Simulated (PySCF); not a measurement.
Gas-phase reaction: GeHCl + 3 HCl → GeCl4 + 2 H2

Energies from PySCF, thermal terms from the rigid-rotor harmonic-oscillator model, ideal gas at 1 bar. † marks an energy on the PBE0/def2-TZVP geometry and frequencies. MP2 and CCSD(T) freeze the core. All species are closed-shell singlets. Ge: all electrons, no relativistic terms. GeHCl: computed as isolated molecules; such fragments, hydroxides, amides, oligomers or adducts are transient or little studied in the gas. MP2 isn't extrapolated to the basis-set limit; its ΔH°(298 K) is -300.6 kJ in def2-SVP and -317.1 kJ in def2-TZVPP. CCSD(T) isn't extrapolated to the basis-set limit; its ΔH°(298 K) is -264.0 kJ in def2-SVP and -281.4 kJ in def2-TZVPP. The harmonic model lacks anharmonicity and excited electronic states, which grow with temperature; levels with a mode under 35 cm⁻¹ are left out.

```tsv
level	ΔE electronic, kJ	ΔH°(298 K), kJ	ΔS°(298 K), J/K	ΔG°(1000 K), kJ
BLYP/def2-TZVP†	-226	-228	-215	-26
CCSD(T)/def2-TZVPP†	-279	-281	-215	-79
M06-2X/def2-TZVP†	-320	-323	-215	-121
MP2/def2-SVP†	-298	-301	-215	-98
PBE0/def2-QZVP†	-262	-265	-215	-62
PBE0/def2-SVP†	-274	-277	-215	-75
r2SCAN/def2-TZVP†	-304	-306	-215	-104
ωB97M-V/def2-TZVP†	-281	-283	-215	-81
ωB97X-V/def2-TZVP†	-294	-296	-215	-94
```
ΔH° is lowest at M06-2X/def2-TZVP† and highest at BLYP/def2-TZVP†. No reference value is set beside these.
